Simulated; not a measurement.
Output of an unnamed-code run (abridged):

```
WARN dft: RAYON_NUM_THREADS=1 ignored (pool sized by the plan → 1); use --threads N
Pseudopotentials: kind: paw
Pseudopotential: La, paw, valence charge 11
Pseudopotential: Al, paw, valence charge 3
Pseudopotential: Cu, paw, valence charge 19
Pseudopotential: Ni, paw, valence charge 18
Crystal: 6 atoms, lattice volume = 91.142 Å³
Basis set: ecut = 420 eV, 1783 PW (Γ)
Bands: 53, of which v1, the nominal top of the filled ones, is band 44 counted from 1 (43 counted from 0)
Symmetry: 1 space group operations
Space group: P1 (ITA 1), of the structure as read, at distance tolerance 4.5e-5 Å
k-points: 42 of 80 (time reversal used)
PAW frozen core: La, regenerated for the run's functional, and the local potential with it
PAW frozen core: Al, regenerated for the run's functional, and the local potential with it
PAW frozen core: Cu, regenerated for the run's functional, and the local potential with it
PAW frozen core: Ni, regenerated for the run's functional, and the local potential with it
Initial density: superposition of atomic densities (neutral atoms: chi_scale 0, normalization atom), corrected by the library's trained network
Initial wavefunctions: pseudopotential atomic-orbital guess
Eigensolver: davidson
Functional: x = slater, c = lda
SCF iter   1: F=—  HF=-30467.087199 eV  |F-HF|=—  |Δ(HF+E_count)|=         —  Δρ=1.92e-2  dr2=1.62e-1  ethr=1.77e-3  ⟨swp⟩=5.9  Hψ=7955  notcnv=0
all-band conjugate gradients solve this SCF's bands
preconditioner: auto → Kerker (q_TF=auto, 2.707 Å⁻¹)
SCF iter   2: F=—  HF=-30467.059450 eV  |F-HF|=—  |Δ(HF+E_count)|=   2.77e-2  Δρ=4.39e-3  dr2=1.28e-2  ethr=1.87e-4  ⟨swp⟩=2.0  Hψ=4698  notcnv=0
SCF iter   3: F=—  HF=-30467.057062 eV  |F-HF|=—  |Δ(HF+E_count)|=   2.39e-3  Δρ=2.18e-3  dr2=3.64e-3  ethr=1.47e-5  ⟨swp⟩=2.1  Hψ=3657  notcnv=0
SCF iter   4: F=—  HF=-30467.056066 eV  |F-HF|=—  |Δ(HF+E_count)|=   9.96e-4  Δρ=9.92e-4  dr2=1.25e-3  ethr=4.18e-6  ⟨swp⟩=2.0  Hψ=3692  notcnv=0
SCF iter   5: F=—  HF=-30467.055795 eV  |F-HF|=—  |Δ(HF+E_count)|=   2.71e-4  Δρ=2.85e-4  dr2=1.38e-4  ethr=1.44e-6  ⟨swp⟩=2.0  Hψ=3256  notcnv=0
SCF iter   6: F=—  HF=-30467.055773 eV  |F-HF|=—  |Δ(HF+E_count)|=   2.14e-5  Δρ=4.11e-5  dr2=1.45e-6  ethr=1.59e-7  ⟨swp⟩=2.0  Hψ=3364  notcnv=0
SCF iter   7: F=—  HF=-30467.055772 eV  |F-HF|=—  |Δ(HF+E_count)|=   1.40e-6  Δρ=2.70e-5  dr2=6.10e-7  ethr=1.67e-9  ⟨swp⟩=2.0  Hψ=3957  notcnv=0
SCF iter   8: F=-30467.055772 eV  HF=-30467.055772 eV  |F-HF|=8.00e-8  |Δ(HF+E_count)|=   9.90e-8  Δρ=1.08e-5  dr2=9.04e-8  ethr=1.15e-10  ⟨swp⟩=5.2  Hψ=9392  notcnv=0
SCF 1 converged in 8 iterations: F = -30467.055772 eV  dr2 = 9.04e-8
SCF converged after 8 iterations
Free energy (F): -30467.055772 eV
Harris-Foulkes:  -30467.055772 eV  (|F-HF|=8.00e-8)
Internal energy: -30466.951823 eV  (E = F + TS)
E sigma→0 (E₀):  -30467.003797 eV
Entropy (-TS):   -0.103949 eV (-17.325 meV/atom)
Fermi energy:    14.146622 eV
--- Per-component energies (eV) ---
  E_band       = -1434.797005
  E_kinetic    = 1371.831007
  E_local      = -19439.348952  (includes V_loc(G=0)·N_el)
  E_nonlocal   = 2420.659858
  E_hartree    = 8469.461670
  E_xc         = -522.111395
  E_vxc        = -622.723312  (∫ρ·V_xc dr)
  E_paw        = -11972.133555  (= ΣΔE_a)
  E_vpaw       = -2104.136051  (= ΣTr[D̂ρ^β])
  E_aug_tail   = 0.001591  (compensation charges beyond the density's cutoff)
  E_ewald      = -10797.442503
  E_core_change = 2.130454  (= ΣΔE_core)
  E_smearing   = -0.103949  (= −TS)
  E_closure    = -0.000000  (closes the sum)
  Σ components = -30467.055772   (vs F -30467.055772, Δ=0.00e0)
--- Forces (eV/Å), atoms counted from 1 ---
  atom   1  La    -0.19635318     0.17547751     0.02317625
  atom   2  Al     0.37120024    -0.05397767    -0.04554725
  atom   3  Cu     0.11863701    -0.18535449     0.63452230
  atom   4  Ni     0.04661048     0.12497138    -0.22632880
  atom   5  Ni     0.05918842    -0.25355315    -0.14790845
  atom   6  Ni    -0.39926617     0.19244049    -0.23790398
  max |Σ_I F_I| component: 1.68e-5 eV/Å
--- Stress (GPa, compression-positive) ---
       -7.686927      -0.511865       0.043195
       -0.511865      -7.819853      -0.044250
        0.043195      -0.044250      -7.340900
  P = ⅓ Tr σ = -7.6159 GPa (-76.159 kbar)
  The stress holds the Pulay correction. Without it, at fixed plane waves, as pw.x and ABINIT print it: P = -7.6783 GPa
--- Band table (eV; the first three rows and the last of 42) ---
  k-point 0: bands = ["-97.8110", "-88.0244", "-88.0014", "-87.9920", "-55.6337", "-55.6178", "-55.6054", "-48.9385", "-48.8911", "-48.8682", "-48.8589", "-48.8537", "-48.8415", "-48.7706", "-48.7551", "-48.7314", "-18.0591", "-1.9321", "-1.9082", [...]
  k-point 1: bands = ["-97.8110", "-88.0244", "-88.0014", "-87.9920", "-55.6337", "-55.6179", "-55.6054", "-48.9383", "-48.8912", "-48.8683", "-48.8589", "-48.8538", "-48.8416", "-48.7706", "-48.7552", "-48.7314", "-18.0415", "-1.9077", "-1.8838", [...]
  k-point 2: bands = ["-97.8110", "-88.0244", "-88.0014", "-87.9920", "-55.6337", "-55.6179", "-55.6055", "-48.9379", "-48.8915", "-48.8685", "-48.8590", "-48.8541", "-48.8416", "-48.7706", "-48.7551", "-48.7314", "-18.0126", "-2.0860", "-1.8677", [...]
  k-point 41: bands = ["-97.8110", "-88.0240", "-88.0006", "-87.9930", "-55.6337", "-55.6179", "-55.6055", "-48.9195", "-48.8904", "-48.8724", "-48.8640", "-48.8522", "-48.8449", "-48.7746", "-48.7499", "-48.7422", "-18.0099", "-2.0563", "-1.9618", [...]
```

The structure:

```xyz
6
Lattice="5.2310 0.0000 0.0000 -2.6155 4.5302 0.0000 0.0000 0.0000 3.8461" Properties=species:S:1:pos:R:3 pbc="T T T"
La     2.6200     1.4921     0.0191
Al    -0.0376    -0.0033     0.0073
Cu    -0.0046     3.0496    -0.0476
Ni     1.3100     3.7455     1.9337
Ni    -0.0125     1.5489     1.9253
Ni    -1.2598     3.7578     1.9312
```

Question: Write an input that gives this output.

Answer: Other spellings and defaults could give the same log, and not every line can be read from it. The input that was run (DFT, LDA (PW92), plane waves, default PAW files made with PBE):

Input for the unnamed code:
```yaml
crystal:
  lattice:
    - [5.231000, 0.000000, 0.000000]
    - [-2.615500, 4.530179, 0.000000]
    - [0.000000, 0.000000, 3.846070]
  atoms:
    - { symbol: La, position: [0.665540, 0.329365, 0.004978] }
    - { symbol: Al, position: [-0.007552, -0.000733, 0.001904] }
    - { symbol: Cu, position: [0.335704, 0.673170, -0.012369] }
    - { symbol: Ni, position: [0.663828, 0.826789, 0.502769] }
    - { symbol: Ni, position: [0.168563, 0.341907, 0.500585] }
    - { symbol: Ni, position: [0.173917, 0.829501, 0.502133] }
basis:
  ecutwfc: 420.0 eV
kpoints:
  mp_grid: { grid: [4, 4, 5] }
hamiltonian:
  xc: lda
  pseudopotentials: { kind: paw }
scf:
  occupations: { method: fermi_dirac, width: 0.1 eV }
output:
  forces: true
  eigenvalues: true
  stress: true
```

The starting cell comes from a database of computed structures (which also holds hypothetical and non-ambient phases and stackings), without a prior relaxation at this level. Its atoms were displaced at random from the sites of space group no. 187. Spin polarisation is off. With a pressure of about -8 GPa the cell is away from its equilibrium volume at this level. The unnamed code's pressure includes its estimate of the finite-basis (Pulay) stress.

The unnamed code is a first-principles code.
